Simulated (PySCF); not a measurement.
SMILES [SiH2](C(OC)=O)CSC (GFN2-xTB optimised geometry):

```
18

C      2.857    -1.633    -0.844
O      1.442    -1.480    -0.762
C      0.982    -0.483     0.000
O      1.699     0.275     0.605
Si    -0.934    -0.483     0.000
C     -1.498     1.334     0.000
S     -3.316     1.499    -0.005
C     -3.687     1.043     1.709
H      3.316    -0.698    -1.170
H      3.261    -1.902     0.133
H      3.039    -2.425    -1.565
H     -1.356    -1.160     1.233
H     -1.412    -1.190    -1.184
H     -1.119     1.902     0.850
H     -1.177     1.847    -0.907
H     -3.103     1.665     2.381
H     -3.467    -0.008     1.870
H     -4.745     1.229     1.857
```

Computed with PBE0/def2-SVP run with PySCF 2.14.0.

Question: What are the frontier orbital energies and the dipole moment?

Answer: HOMO-2 -8.72 eV, HOMO-1 -7.60 eV, HOMO -6.17 eV, LUMO -0.40 eV, LUMO+1 1.10 eV; dipole moment 1.37 D.

Meta-Löwdin charges at PBE0/def2-SVP: C1 -0.10, O2 -0.33, C3 0.29, O4 -0.43, Si5 0.58, C6 -0.46, S7 0.01, C8 -0.35, H9 0.11, H10 0.11, H11 0.12, H12 -0.09, H13 -0.09, H14 0.13, H15 0.13, H16 0.11, H17 0.11, H18 0.13.
